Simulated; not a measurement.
A self-consistent single point of Zr (P-3m1, 2 atoms in the cell) with the unnamed code.

Method: PBE (plane waves, PAW; the unnamed code).

The change in words: lattice scaled by 0.98; basis.ecutwfc: 420 eV → 380 eV. Reference geometry:
```yaml
crystal:
  lattice:
    - [1.62308, -2.81125, 0.00000]
    - [1.62308, 2.81125, 0.00000]
    - [0.00000, 0.00000, 5.17575]
  atoms:
    - { symbol: Zr, position: [0.33333, 0.66667, 0.25966] }
    - { symbol: Zr, position: [0.66667, 0.33333, 0.75000] }
```

Reference input (self-consistent single point, DFT, PBE, plane waves, default PAW files): basis.ecutwfc = 420 eV; kpoints.mp_grid.grid = 12 12 7; hamiltonian.xc = pbe; hamiltonian.pseudopotentials = {kind: paw} (the program's default PAW files); scf.occupations.method = gaussian; scf.occupations.width = 0.1 eV. This run's input differs from it in these lines:

Input for the unnamed code:
```diff
@@ -3,5 +3,5 @@
   lattice:
-    - [1.623075, -2.811248, 0.000000]
-    - [1.623075, 2.811248, 0.000000]
-    - [0.000000, 0.000000, 5.175750]
+    - [1.590614, -2.755023, 0.000000]
+    - [1.590614, 2.755023, 0.000000]
+    - [0.000000, 0.000000, 5.072235]
   atoms:
@@ -10,3 +10,3 @@
 basis:
-  ecutwfc: 420.0
+  ecutwfc: 380.0
 kpoints:
```

Output (repeated stretches shortened):

```
SCF iter   1: F=—  HF=-8367.629444 eV  |F-HF|=—  |Δ(HF+E_count)|=         —  Δρ=3.23e-3  dr2=1.92e-3  ethr=1.77e-3  ⟨swp⟩=4.6  Hψ=7552  notcnv=0
all-band conjugate gradients solve this SCF's bands
preconditioner: auto → none
SCF iter   2: F=—  HF=-8367.628921 eV  |F-HF|=—  |Δ(HF+E_count)|=   5.23e-4  Δρ=1.94e-3  dr2=7.36e-4  ethr=8.00e-6  ⟨swp⟩=2.8  Hψ=3902  notcnv=0
SCF iter   3: F=—  HF=-8367.629317 eV  |F-HF|=—  |Δ(HF+E_count)|=   3.96e-4  Δρ=3.69e-4  dr2=4.71e-5  ethr=3.07e-6  ⟨swp⟩=2.3  Hψ=2527  notcnv=0
SCF iter   4: F=—  HF=-8367.629298 eV  |F-HF|=—  |Δ(HF+E_count)|=   1.97e-5  Δρ=9.75e-5  dr2=1.82e-6  ethr=1.96e-7  ⟨swp⟩=2.6  Hψ=3010  notcnv=0
SCF iter   5: F=—  HF=-8367.629298 eV  |F-HF|=—  |Δ(HF+E_count)|=   8.35e-8  Δρ=1.65e-5  dr2=3.91e-7  ethr=7.57e-9  ⟨swp⟩=2.0  Hψ=2775  notcnv=0
SCF iter   6: F=—  HF=-8367.629298 eV  |F-HF|=—  |Δ(HF+E_count)|=   3.27e-8  Δρ=1.47e-5  dr2=4.76e-7  ethr=4.17e-10  ⟨swp⟩=5.1  Hψ=7478  notcnv=0
SCF iter   7: F=-8367.629298 eV  HF=-8367.629298 eV  |F-HF|=2.52e-8  |Δ(HF+E_count)|=   9.60e-8  Δρ=3.75e-6  dr2=2.92e-8  ethr=4.17e-10  ⟨swp⟩=2.0  Hψ=5807  notcnv=0
SCF 1 converged in 7 iterations: F = -8367.629298 eV  dr2 = 2.92e-8
Free energy (F): -8367.629298 eV
Internal energy: -8367.618066 eV  (E = F + TS)
E sigma→0 (E₀):  -8367.623682 eV
Entropy (-TS):   -0.011232 eV (-5.616 meV/atom)
Fermi energy:    14.787497 eV
--- Forces (eV/Å), atoms counted from 1 ---
  atom   1  Zr    -0.00000000     0.00000000    -0.23989879
  atom   2  Zr     0.00000000     0.00000000     0.23989879
--- Stress (GPa, compression-positive) ---
        5.061681       0.000000       0.000000
        0.000000       5.061681       0.000000
        0.000000      -0.000000       5.948386
  P = ⅓ Tr σ = 5.3572 GPa (53.572 kbar)
  The stress holds the Pulay correction. Without it, at fixed plane waves, as pw.x and ABINIT print it: P = 5.3135 GPa
```

The run converged in 7 iterations. Against the reference run the free energy rises by 19.4 meV/atom, the pressure goes from -0.75 to 5.36 GPa and the largest force goes from 0.174 to 0.240 eV/Å.

The starting cell has typed, rounded lattice constants, without a prior relaxation at this level. Its lattice was rescaled by up to half a per cent. One atom was moved a little off its site on purpose. For this run, on top of that: lattice scaled by 0.98. The unnamed code's pressure includes its estimate of the finite-basis (Pulay) stress. The cutoff lies below the one recommended for these files.
